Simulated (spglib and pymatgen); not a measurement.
**Lu₂Co₃Si₅: one structure**

```cif
data_Co12Lu8Si20
_chemical_formula_sum 'Lu8 Co12 Si20'
_space_group_name_H-M_alt 'C2/c'
_space_group_IT_number 15
_space_group_name_Hall '-C 2yc'
_cell_length_a 10.54708
_cell_length_b 11.25648
_cell_length_c 5.39803
_cell_angle_alpha 90.000
_cell_angle_beta 118.382
_cell_angle_gamma 90.000
loop_
_atom_site_label
_atom_site_type_symbol
_atom_site_symmetry_multiplicity
_atom_site_Wyckoff_symbol
_atom_site_fract_x
_atom_site_fract_y
_atom_site_fract_z
_atom_site_occupancy
Lu1 Lu 8 f 0.23232 0.36231 0.23472 1
Co1 Co 4 e 0.00000 0.00323 0.75000 1
Co2 Co 8 f 0.09839 0.63931 0.12660 1
Si1 Si 4 e 0.00000 0.22789 0.25000 1
Si2 Si 4 e 0.00000 0.48791 0.25000 1
Si3 Si 4 e 0.00000 0.21271 0.75000 1
Si4 Si 8 f 0.16515 0.09796 0.16636 1
```

Task: Compute the powder pattern for neutron radiation (λ = 1.5401 Å).

Result: Simulated powder pattern, neutron, λ = 1.5401 Å (kinematic, ideal powder, no thermal factors, coherent scattering alone; the 30 strongest lines at most, above 1 %, up to 2θ = 90°):

```tsv
2θ (°)	d (Å)	I/Imax (%)	hkl
31.76	2.814	11	(040)
33.18	2.697	10	(-2 0 2)
36.51	2.458	31	(221)
37.33	2.406	81	(240)
37.63	2.388	43	(-4 2 1)
37.84	2.375	59	(002)
38.77	2.320	20	(400)
39.29	2.291	43	(-4 0 2)
43.81	2.064	12	(-5 1 1)
46.59	1.947	100	(-2 4 2)
54.04	1.695	26	(421)
55.41	1.656	15	(-6 2 1)
58.16	1.584	13	(170)
59.72	1.547	20	(261)+(600)
60.70	1.524	16	(023)
61.15	1.514	14	(242)
63.00	1.474	13	(-6 2 3)
63.19	1.470	16	(-6 4 2)
66.36	1.407	12	(080)
69.24	1.355	17	(640)
69.65	1.348	34	(-4 0 4)
73.70	1.284	15	(223)
74.45	1.273	10	(-6 6 1)
74.57	1.271	13	(172)
76.06	1.250	11	(730)
77.18	1.235	11	(-8 2 3)
79.01	1.211	12	(082)
80.88	1.187	31	(-2 4 4)
81.11	1.184	12	(-6 6 3)
82.70	1.166	19	(-6 4 4)
```

The structure is the DFT-relaxed one (GGA, GGA+U or r2SCAN) of Materials Project entry mp-15826. Worked out with spglib and pymatgen to 0.01 Å.
